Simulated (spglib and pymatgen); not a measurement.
Nd$_{4}$Se$_{3}$N$_{2}$: a form to analyse

Nd₄Se₃N₂: monoclinic, a = 13.1468 Å, b = 10.2096 Å, c = 6.4732 Å, α = 90.00°, β = 90.19°, γ = 90.00°.

Problem. Give the spacings of the planes (-1 2 2) and (032) and the angle between them.

Solution. d(-1 2 2) = 2.678 Å, d(032) = 2.345 Å, angle between normals 16.2°; both lie in the zone [-2 2 -3].

Problem. Compute d for (2 -1 3) and (013) and their interplanar angle.

Solution. d(2 -1 3) = 2.008 Å, d(013) = 2.111 Å, angle between normals 29.4°; both lie in the zone [-3 -3 1].

Problem. Give the spacings of the planes (021) and (1 -1 1) and the angle between them.

Solution. d(021) = 4.008 Å, d(1 -1 1) = 5.043 Å, angle between normals 84.5°; both lie in the zone [3 1 -2].

Structure: Materials Project mp-30292, relaxed with DFT. By spglib and pymatgen, symprec 0.01 Å.
